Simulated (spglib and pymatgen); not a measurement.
VIr in Cmcm

Space group Cmcm (No. 63); a = 7.004 Å, b = 7.760 Å, c = 4.041 Å, α = β = γ = 90.00°

```json
[
 {"atom": "V", "site": "4c", "symmetry": "m2m", "x": "0.0000", "y": "0.5928", "z": "0.2500"},
 {"atom": "V", "site": "4c", "symmetry": "m2m", "x": "0.0000", "y": "0.1653", "z": "0.2500"},
 {"atom": "Ir", "site": "8g", "symmetry": "..m", "x": "0.2800", "y": "0.3756", "z": "0.2500"}
]
```

Problem. How many optical modes are there at Γ, of which symmetry, and which show in IR and Raman spectra?

Solution. Point group mmm, 8 atoms in the primitive cell, 24 modes. Γ = 4Ag + 4B1g + B2g + 3B3g + Au + 3B1u + 4B2u + 4B3u. Acoustic: B1u + B2u + B3u. IR active: 2B1u + 3B2u + 3B3u. Raman active: 4Ag + 4B1g + B2g + 3B3g. Silent: Au. (Labels as in phonopy's character tables, standard setting.)

Coordinates from mp-982070 of the Materials Project (computed, not measured). Analysis: spglib and pymatgen, 0.01 Å.
